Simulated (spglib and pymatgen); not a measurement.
# Cd(InSe$_{2}$)$_{2}$ in I-42m

```cif
data_Cd2In4Se8
_chemical_formula_sum 'Cd2 In4 Se8'
_space_group_name_H-M_alt 'I-42m'
_space_group_IT_number 121
_space_group_name_Hall 'I -4 2'
_cell_length_a 5.83927
_cell_length_b 5.83927
_cell_length_c 11.98870
_cell_angle_alpha 90.000
_cell_angle_beta 90.000
_cell_angle_gamma 90.000
loop_
_atom_site_label
_atom_site_type_symbol
_atom_site_symmetry_multiplicity
_atom_site_Wyckoff_symbol
_atom_site_fract_x
_atom_site_fract_y
_atom_site_fract_z
_atom_site_occupancy
Cd1 Cd 2 b 0.00000 0.00000 0.50000 1
In1 In 4 d 0.00000 0.50000 0.25000 1
Se1 Se 8 i 0.22601 0.22601 0.11742 1
```

Describe the stacking of atomic layers parallel to (100) and the surface mesh of an ideal cut.

Surface mesh 5.839 Å × 11.989 Å, angle 90.0°, area 70.01 Å². The stacking repeats (up to a lateral shift) every 2.920 Å. Layers (atoms within 0.1 Å grouped), per mesh:

```csv
layer,height (Å),atoms,gap to next (Å)
1,0.00,Se2,0.28
2,0.28,Se2,1.32
3,1.60,Cd In2,1.32
```

Coordinates from mp-568661 of the Materials Project (computed, not measured). By spglib and pymatgen, symprec 0.01 Å.
